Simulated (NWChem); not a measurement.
System: C$_{2}$H$_{3}$AlFNO; SMILES [CH3][Al]([F])[N]=C=O

```xyz
9

Al    -0.0383     0.9031    -0.0023
F     -1.5595     1.5741     0.0036
C      1.5506     1.9963    -0.0022
H      2.2272     1.7096    -0.8235
H      2.1149     1.8588     0.9350
H      1.3178     3.0668    -0.1036
N      0.0140    -0.8690    -0.0017
C      0.0092    -2.0703     0.0001
O      0.0135    -3.2380     0.0018
```
Atoms are numbered in this order, from 1.

All runs: NWChem. Pople sets run with spherical d functions. Structure relaxed at the PBE0/def2-SVP level. Vzz is the largest principal value of the second derivative of the potential at the nucleus (NWChem prints the opposite sign); η is the asymmetry. Non-relativistic.

```
level             Vzz Al1 (a.u.)       η Al1  Vzz N7 (a.u.)  η N7  Vzz O9 (a.u.)  η O9
----------------  --------------  ----------  -------------  ----  -------------  ----
PBE0/6-31G*                0.867        0.38          0.374  0.20          0.760  0.14
PBE0/def2-SVP         (withheld)  (withheld)     (withheld)  0.22     (withheld)  0.15
CAM-B3LYP/6-31G*           0.889        0.38          0.373  0.19          0.765  0.14
```

**Question.** Some entries are withheld; supply them.

**Answer.** 
- PBE0/def2-SVP, Vzz Al1 (a.u.): 0.898
- PBE0/def2-SVP, η Al1: 0.43
- PBE0/def2-SVP, Vzz N7 (a.u.): 0.353
- PBE0/def2-SVP, Vzz O9 (a.u.): 0.696
